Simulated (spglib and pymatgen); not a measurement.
Yb5CuSn3: a form to analyse

```yaml
crystal:
  lattice:
    - [9.39228, 0.00000, 0.00000]
    - [-4.69614, 8.13395, 0.00000]
    - [0.00000, 0.00000, 6.54214]
  atoms:
    - { symbol: Yb, position: [0.74413, 0.74413, 0.25000] }
    - { symbol: Yb, position: [0.25587, 0.25587, 0.75000] }
    - { symbol: Yb, position: [0.00000, 0.74413, 0.75000] }
    - { symbol: Yb, position: [0.00000, 0.25587, 0.25000] }
    - { symbol: Yb, position: [0.25587, 0.00000, 0.25000] }
    - { symbol: Yb, position: [0.74413, 0.00000, 0.75000] }
    - { symbol: Yb, position: [0.66667, 0.33333, 0.50000] }
    - { symbol: Yb, position: [0.33333, 0.66667, 0.50000] }
    - { symbol: Yb, position: [0.33333, 0.66667, 0.00000] }
    - { symbol: Yb, position: [0.66667, 0.33333, 0.00000] }
    - { symbol: Cu, position: [0.00000, 0.00000, 0.50000] }
    - { symbol: Cu, position: [0.00000, 0.00000, 0.00000] }
    - { symbol: Sn, position: [0.40323, 0.40323, 0.25000] }
    - { symbol: Sn, position: [0.59677, 0.59677, 0.75000] }
    - { symbol: Sn, position: [0.00000, 0.40323, 0.75000] }
    - { symbol: Sn, position: [0.00000, 0.59677, 0.25000] }
    - { symbol: Sn, position: [0.59677, 0.00000, 0.25000] }
    - { symbol: Sn, position: [0.40323, 0.00000, 0.75000] }
```

Question: Give it as an XYZ file.

Answer: 
```xyz
18
Lattice="9.3923 0.0000 0.0000 -4.6961 8.1340 0.0000 0.0000 0.0000 6.5421" Properties=species:S:1:pos:R:3 pbc="T T T"
Yb     3.4945     6.0527     1.6355
Yb     1.2016     2.0812     4.9066
Yb    -3.4945     6.0527     4.9066
Yb    -1.2016     2.0812     1.6355
Yb     2.4032     0.0000     1.6355
Yb     6.9891     0.0000     4.9066
Yb     4.6961     2.7113     3.2711
Yb     0.0000     5.4226     3.2711
Yb     0.0000     5.4226     0.0000
Yb     4.6961     2.7113     0.0000
Cu     0.0000     0.0000     3.2711
Cu     0.0000     0.0000     0.0000
Sn     1.8936     3.2799     1.6355
Sn     2.8025     4.8541     4.9066
Sn    -1.8936     3.2799     4.9066
Sn    -2.8025     4.8541     1.6355
Sn     5.6050     0.0000     1.6355
Sn     3.7872     0.0000     4.9066
```

Structure: Materials Project mp-1190022, relaxed with DFT. Worked out with spglib and pymatgen to 0.01 Å.
